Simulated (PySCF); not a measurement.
Gas-phase reaction: 2 Cs + 2 HF = Cs2F2 + H2

Computed with PySCF (xtb for GFN2) and rigid-rotor harmonic-oscillator thermochemistry at 1 bar. The comparison is the NASA 1993 polynomial table, which mixes measured and estimated data. † marks an energy on the PBE0/def2-TZVP geometry and frequencies; other levels use their own. MP2 freezes the core. Open shells (unrestricted): Cs (multiplicity 2); the rest are closed-shell singlets. GFN2 has no spin-polarisation term. B3LYP is the form with VWN-RPA correlation. Cs: scalar-relativistic def2 core potential, no spin-orbit coupling. MP2 isn't extrapolated to the basis-set limit. The table's entry may be an old estimate for Cs2F2 (not checked at source).

```csv
level,"ΔH°(298 K), kJ"
table,-498.0
B3LYP/def2-TZVP†,(withheld)
BLYP/def2-TZVP†,-474.0
GFN2-xTB,(withheld)
HF/def2-TZVP†,(withheld)
M06-2X/def2-TZVP†,-486.4
MP2/def2-SVP†,-406.4
MP2/def2-TZVPP†,-429.6
r2SCAN/def2-TZVP†,(withheld)
ωB97X-V/def2-TZVP†,-507.9
```

Q: Complete the blanks.

A: 
- B3LYP/def2-TZVP†, ΔH°(298 K), kJ: -468.5
- GFN2-xTB, ΔH°(298 K), kJ: -569.6
- HF/def2-TZVP†, ΔH°(298 K), kJ: -335.5
- r2SCAN/def2-TZVP†, ΔH°(298 K), kJ: -496.7
